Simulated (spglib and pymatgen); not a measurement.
## Cs2LiSmCl6: one structure

Space group Fm-3m (No. 225); a = b = c = 10.724 Å, α = β = γ = 90.00°

```
atom  site  symmetry       x       y       z
----  ----  --------  ------  ------  ------
Cs      8c      -43m  0.2500  0.2500  0.2500
Li      4b      m-3m  0.5000  0.5000  0.5000
Sm      4a      m-3m  0.0000  0.0000  0.0000
Cl     24e      4m.m  0.0000  0.0000  0.2524
```

Q: Compute the powder pattern for Fe Kα radiation (λ = 1.93735 Å).

A: Simulated powder pattern, Fe Kα, λ = 1.93735 Å (kinematic, ideal powder, no thermal factors, no anomalous dispersion; the 30 strongest lines at most, above 1 %, up to 2θ = 90°):

```tsv
2θ (°)	I/Imax (%)	hkl
18.00	36	(111)
29.60	100	(220)
34.87	24	(311)
36.47	37	(222)
42.36	68	(400)
46.37	12	(331)
52.53	45	(422)
55.99	8.4	(511)+(333)
61.46	45	(440)
64.60	8.3	(531)
69.68	20	(620)
72.64	3.2	(533)
73.62	13	(622)
77.48	15	(444)
80.34	4.7	(711)+(551)
85.06	25	(642)
87.87	6.4	(731)+(553)
```

Coordinates from mp-1112671 of the Materials Project (computed, not measured). By spglib and pymatgen, symprec 0.01 Å.
